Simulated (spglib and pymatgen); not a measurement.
Film: Ce(BC)2, P4/mbm (No. 127), a = b = 5.3753 Å, c = 3.8038 Å, α = β = γ = 90.00°.

Substrate: Ge, Fd-3m, origin choice 1 (No. 227), a = b = c = 5.6749 Å, α = β = γ = 90.00°; face (001).

**Question.** Find a small coincidence cell for low-index faces of Ce(BC)2 on Ge (001), and its misfit.

**Answer.** This is not unique; one that fits is lattice matching after Zur and McGill, cells up to 250 Å², about 3 % in length and 1 % in angle, strain as put on the film; geometry alone, chemistry at the interface ignored.

```
film face  film meshes  substrate meshes  area (Å²)  side 1 (Å)  side 2 (Å)  angle (°)  strain 1 (%)  strain 2 (%)
---------  -----------  ----------------  ---------  ----------  ----------  ---------  ------------  ------------
(001)                5                 9      144.9       12.04       12.04       90.0          +0.2          +0.2
(100)             none                 –          –           –           –          –             –             –
(110)             none                 –          –           –           –          –             –             –
(101)             none                 –          –           –           –          –             –             –
```

Ge: The structure is the DFT-relaxed one (GGA, GGA+U or r2SCAN) of Materials Project entry mp-32.

The structure is the DFT-relaxed one (GGA, GGA+U or r2SCAN) of Materials Project entry mp-20908. Analysis: spglib and pymatgen, 0.01 Å.
